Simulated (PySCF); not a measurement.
Gas-phase reaction: 3 CO2 + N2O → 3 CO + 2 NO2

Energies from PySCF, thermal terms from the rigid-rotor harmonic-oscillator model, ideal gas at 1 bar. Table values come from the NASA 1993 polynomials. † marks an energy on the PBE0/def2-TZVP geometry and frequencies; other levels use their own. CCSD(T) freezes the core. 6-31G* has spherical d functions here. Open shells (unrestricted): NO2 (multiplicity 2); the rest are closed-shell singlets. CCSD(T) isn't extrapolated to the basis-set limit; its ΔH°(298 K) is 817.5 kJ in def2-SVP and 819.1 kJ in def2-TZVPP. The harmonic model lacks anharmonicity and excited electronic states, which grow with temperature; levels with a mode under 35 cm⁻¹ are left out.

ΔH° and ΔS° at 298 K: table 836 kJ, 212 J/K; CCSD(T)/def2-TZVPP† 819 kJ, 212 J/K; HF/6-31G* 781 kJ, 213 J/K; M06-2X/def2-TZVP† 861 kJ, 212 J/K.

Q: With the heat capacities included, give log10 K at 500, 1000, 1600, 1800, 2500 K for each.

A: 
```csv
T (K),table,CCSD(T)/def2-TZVPP†,HF/6-31G*,M06-2X/def2-TZVP†
500,-76.2,-74.4,-70.3,-78.8
1000,-32.6,-31.7,-29.6,-33.9
1600,-16.4,-15.8,-14.4,-17.2
1800,-13.4,-12.9,-11.6,-14.1
2500,-6.8,-6.4,-5.5,-7.3
```
Ten kJ in ΔG° is worth 1.04 decades in K at 500 K and 0.21 at 2500 K. Holding ΔH° and ΔS° at their 298 K values would give -6.4 (table), -6.0 (CCSD(T)/def2-TZVPP†), -5.2 (HF/6-31G*) at 2500 K.
